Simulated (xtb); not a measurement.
CH₄O₂Si, SMILES [SiH3]C(=O)O. All values are semi-empirical tight-binding results from xtb (GFN2-xTB unless named), good for trends rather than for accurate numbers. The structure is a stationary point at GFN2-xTB. Other conformers were not sampled.

point group as xtb finds it: Cs
orbital gap: 3.63 eV
dipole moment: 1.87 D
zero-point energy: 28.9 kcal/mol
G − E(el) at 298.15 K (modified RRHO): 10.8 kcal/mol
static polarisability (D4 model): 50.6 bohr³
solvation energy, GFN2-xTB/ALPB(water): -5.5 kcal/mol
solvation energy, GFN2-xTB/ALPB(methanol): -5.8 kcal/mol
